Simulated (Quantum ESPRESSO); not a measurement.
## Worked example: self-consistent single point of MgF2 (P1, 6 atoms in the cell) in Quantum ESPRESSO

Method of the run: PBEsol, GBRV 1.5 ultrasoft (PBESOL) pseudopotentials (plane waves; Quantum ESPRESSO).

Input:

```fortran
&CONTROL
   calculation = 'scf'
   prefix = 'mgf2'
   outdir = './tmp/'
   pseudo_dir = './'
   tprnfor = .true.
   tstress = .true.
/
&SYSTEM
   ibrav = 0
   nat = 6
   ntyp = 2
   ecutwfc = 40
   ecutrho = 200
   occupations = 'smearing'
   smearing = 'fd'
   degauss = 0.00147
/
&ELECTRONS
   conv_thr = 1e-10
/
ATOMIC_SPECIES
Mg    24.3050  mg_pbesol_v1.4.uspp.F.UPF
F     18.9984  f_pbesol_v1.4.uspp.F.UPF
CELL_PARAMETERS {angstrom}
   4.6152000000     0.0000000000     0.0000000000
   0.0000000000     4.6152000000     0.0000000000
   0.0000000000     0.0000000000     3.0477800000
ATOMIC_POSITIONS {crystal}
Mg    0.5095540000    0.4940210000    0.4941480000
Mg   -0.0086830000    0.0031850000    0.0023140000
F     0.6977760000    0.6983190000    0.0052040000
F     0.3066100000    0.3057560000    0.0039110000
F     0.8036370000    0.1970890000    0.4973350000
F     0.1911070000    0.8016300000    0.4970900000
K_POINTS {automatic}
5 5 8  1 1 1
```

Log, with long lists cut:

```
     G-vector sticks info
     --------------------
     sticks:   dense  smooth     PW     G-vecs:    dense   smooth      PW
     Sum        1201     973    293                20889    14955    2601

     bravais-lattice index     =            0
     lattice parameter (alat)  =       8.7215  a.u.
     unit-cell volume          =     438.0879 (a.u.)^3
     number of atoms/cell      =            6
     number of atomic types    =            2
     number of electrons       =        48.00
     number of Kohn-Sham states=           29
     kinetic-energy cutoff     =      40.0000  Ry
     charge density cutoff     =     200.0000  Ry
     scf convergence threshold =      1.0E-10
     mixing beta               =       0.7000
     number of iterations used =            8  plain     mixing
     Exchange-correlation= SLA  PW   PSX  PSC
                           (   1   4  10   8   0   0   0)

     crystal axes: (cart. coord. in units of alat)
               a(1) = (   1.000000   0.000000   0.000000 )
               a(2) = (   0.000000   1.000000   0.000000 )
               a(3) = (   0.000000   0.000000   0.660379 )

     reciprocal axes: (cart. coord. in units 2 pi/alat)
               b(1) = (  1.000000  0.000000  0.000000 )
               b(2) = (  0.000000  1.000000  0.000000 )
               b(3) = (  0.000000  0.000000  1.514283 )

     ./mg_pbesol_v1.4.uspp.F.UPF
     Pseudo is Ultrasoft, Zval = 10.0
     Using radial grid of  821 points,  7 beta functions with:
     Q(r) pseudized with  8 coefficients,  rinner =    1.200   1.200   1.200
                                                       1.200   1.200

     ./f_pbesol_v1.4.uspp.F.UPF
     Pseudo is Ultrasoft, Zval =  7.0
     Using radial grid of  799 points,  4 beta functions with:
     Q(r) pseudized with  8 coefficients,  rinner =    0.950   0.950   0.950

     atomic species   valence    mass     pseudopotential
     Mg               10.00    24.30500     Mg( 1.00)
     F                 7.00    18.99840     F ( 1.00)

     No symmetry found

   Cartesian axes

     site n.     atom                  positions (alat units)
         1        Mg     tau(   1) = (   0.5095540   0.4940210   0.3263248  )
         2        Mg     tau(   2) = (  -0.0086830   0.0031850   0.0015281  )
         3        F      tau(   3) = (   0.6977760   0.6983190   0.0034366  )
         4        F      tau(   4) = (   0.3066100   0.3057560   0.0025827  )
         5        F      tau(   5) = (   0.8036370   0.1970890   0.3284295  )
         6        F      tau(   6) = (   0.1911070   0.8016300   0.3282677  )

     number of k points=   100  Fermi-Dirac smearing, width (Ry)=  0.0015

     Number of k-points >= 100: set verbosity='high' to print them.

     Dense  grid:    20889 G-vectors     FFT dimensions: (  40,  40,  25)

     Smooth grid:    14955 G-vectors     FFT dimensions: (  36,  36,  24)

     Initial potential from superposition of free atoms

     starting charge      47.3995, renormalised to      48.0000

     Self-consistent Calculation

     iteration #  1     ecut=    40.00 Ry     beta= 0.70
     Davidson diagonalization with overlap
     ethr =  1.00E-02,  avg # of iterations =  5.1

     Threshold (ethr) on eigenvalues was too large:
     Diagonalizing with lowered threshold

     Davidson diagonalization with overlap
     ethr =  7.92E-04,  avg # of iterations =  1.2

     total energy              =    -445.06151375 Ry
     estimated scf accuracy    <       0.38889691 Ry

     iteration #  2     ecut=    40.00 Ry     beta= 0.70
     Davidson diagonalization with overlap
     ethr =  8.10E-04,  avg # of iterations =  2.1

     total energy              =    -445.15967132 Ry
     estimated scf accuracy    <       0.24075385 Ry

     iteration #  3     ecut=    40.00 Ry     beta= 0.70
     Davidson diagonalization with overlap
     ethr =  5.02E-04,  avg # of iterations =  2.0

     total energy              =    -445.20920201 Ry
     estimated scf accuracy    <       0.00266597 Ry

   [... 4 blocks of this kind left out ...]

     iteration #  8     ecut=    40.00 Ry     beta= 0.70
     Davidson diagonalization with overlap
     ethr =  9.23E-11,  avg # of iterations =  2.0

     total energy              =    -445.20942962 Ry
     estimated scf accuracy    <          5.7E-09 Ry

     iteration #  9     ecut=    40.00 Ry     beta= 0.70
     Davidson diagonalization with overlap
     ethr =  1.19E-11,  avg # of iterations =  2.0

     End of self-consistent calculation

     Number of k-points >= 100: set verbosity='high' to print the bands.

     the Fermi energy is     8.5239 ev

!    total energy              =    -445.20942962 Ry
     estimated scf accuracy    <          6.7E-11 Ry
     smearing contrib. (-TS)   =       0.00000000 Ry
     internal energy E=F+TS    =    -445.20942962 Ry

     The total energy is F=E-TS. E is the sum of the following terms:
     one-electron contribution =    -280.64208445 Ry
     hartree contribution      =     156.15498641 Ry
     xc contribution           =     -70.63098712 Ry
     ewald contribution        =    -250.09134445 Ry

     convergence has been achieved in   9 iterations

     Forces acting on atoms (cartesian axes, Ry/au):

     atom    1 type  1   force =    -0.02320058    0.01869843    0.01124395
     atom    2 type  1   force =     0.02409009   -0.00701446   -0.00553861
     atom    3 type  2   force =    -0.00253315   -0.00280260   -0.00749530
     atom    4 type  2   force =    -0.00466661   -0.00802127   -0.00671392
     atom    5 type  2   force =     0.00066267    0.00016636    0.00466041
     atom    6 type  2   force =     0.00564759   -0.00102647    0.00384347

     Total force =     0.044115     Total SCF correction =     0.000008

          total   stress  (Ry/bohr**3)                   (kbar)     P=       14.34
   0.00008658  -0.00001233  -0.00000139           12.74       -1.81       -0.20
  -0.00001233   0.00009460  -0.00000032           -1.81       13.92       -0.05
  -0.00000139  -0.00000032   0.00011133           -0.20       -0.05       16.38

   JOB DONE.
```

The run converged in 9 iterations.

The starting cell comes from a database of computed structures (which also holds hypothetical and non-ambient phases and stackings), without a prior relaxation at this level. Its atoms were displaced at random from the sites of space group no. 136.

Cost on one core of a shared machine: roughly 70 s.
